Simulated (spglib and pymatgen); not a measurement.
```cif
data_AuNb6Os
_chemical_formula_sum 'Nb6 Os1 Au1'
_space_group_name_H-M_alt 'Pm-3'
_space_group_IT_number 200
_space_group_name_Hall '-P 2 2 3'
_cell_length_a 5.20204
_cell_length_b 5.20204
_cell_length_c 5.20204
_cell_angle_alpha 90.000
_cell_angle_beta 90.000
_cell_angle_gamma 90.000
loop_
_atom_site_label
_atom_site_type_symbol
_atom_site_symmetry_multiplicity
_atom_site_Wyckoff_symbol
_atom_site_fract_x
_atom_site_fract_y
_atom_site_fract_z
_atom_site_occupancy
Nb1 Nb 6 f 0.00000 0.50000 0.24501 1
Os1 Os 1 a 0.00000 0.00000 0.00000 1
Au1 Au 1 b 0.50000 0.50000 0.50000 1
```

### Question
Which lines does a powder of this crystal give with neutron radiation (λ = 1.5401 Å)?

### Answer
Simulated powder pattern, neutron, λ = 1.5401 Å (kinematic, ideal powder, no thermal factors, coherent scattering alone; the 30 strongest lines at most, above 1 %, up to 2θ = 90°):

```
2θ (°)  d (Å)  I/Imax (%)          hkl
------  -----  ----------  -----------
17.03   5.202         1.7        (100)
24.17   3.678         2.4        (110)
34.44   2.601          37        (200)
38.66   2.326          91  (201)+(210)
42.52   2.124         100        (211)
55.82   1.645         1.3  (301)+(310)
61.70   1.502         9.8        (222)
64.51   1.443          39  (320)+(302)
67.27   1.390          96  (321)+(312)
72.61   1.301          38        (400)
77.81   1.226         1.1  (411)+(330)
80.37   1.193         1.0        (331)
82.91   1.163          37  (420)+(402)
85.43   1.135          55  (412)+(421)
87.95   1.109          35        (332)
```

Coordinates from mp-1220409 of the Materials Project (computed, not measured). Analysis: spglib and pymatgen, 0.01 Å.
